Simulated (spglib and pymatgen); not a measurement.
# Pr2Si2PbSe8 structure problem

Space group Cc (No. 9); a = 16.3305 Å, b = 9.4941 Å, c = 10.7395 Å, α = γ = 90.00°, β = 118.68°

| atom | site | symmetry | x | y | z |
|---|---|---|---|---|---|
| Pr | 4a | 1 | 0.1566 | 0.4033 | 0.2525 |
| Pr | 4a | 1 | 0.4987 | 0.4435 | 0.2447 |
| Si | 4a | 1 | 0.4110 | 0.2599 | 0.4789 |
| Si | 4a | 1 | 0.0897 | 0.7417 | 0.0221 |
| Pb | 4a | 1 | 0.3378 | 0.0878 | 0.7502 |
| Se | 4a | 1 | 0.3313 | 0.2633 | 0.2357 |
| Se | 4a | 1 | 0.1586 | 0.7437 | 0.2647 |
| Se | 4a | 1 | 0.4316 | 0.0403 | 0.5769 |
| Se | 4a | 1 | 0.0592 | 0.1516 | 0.0571 |
| Se | 4a | 1 | 0.3277 | 0.6009 | 0.0514 |
| Se | 4a | 1 | 0.0887 | 0.4866 | 0.4536 |
| Se | 4a | 1 | 0.4429 | 0.6645 | 0.4315 |
| Se | 4a | 1 | 0.1659 | 0.1250 | 0.4308 |

Primitive lattice vectors (Å):
```
 8.1652  -4.7471   0.0000
 8.1652   4.7471   0.0000
-5.1542   0.0000   9.4218
```

Problem. Compute the reciprocal basis b1, b2, b3 (a_i·b_j = 2π δ_ij).

Solution. rows in 1/Å:
```
 0.3848  -0.6618   0.2105
 0.3848   0.6618   0.2105
 0.0000   0.0000   0.6669
```

Zone volume 0.3396 Å⁻³.

Problem. Reduce the Γ-centred 4×4×4 Monkhorst–Pack mesh by symmetry and time reversal: how many points are left?

Solution. 24 of 64.

Coordinates from mp-1220047 of the Materials Project (computed, not measured). Analysis: spglib and pymatgen, 0.01 Å.
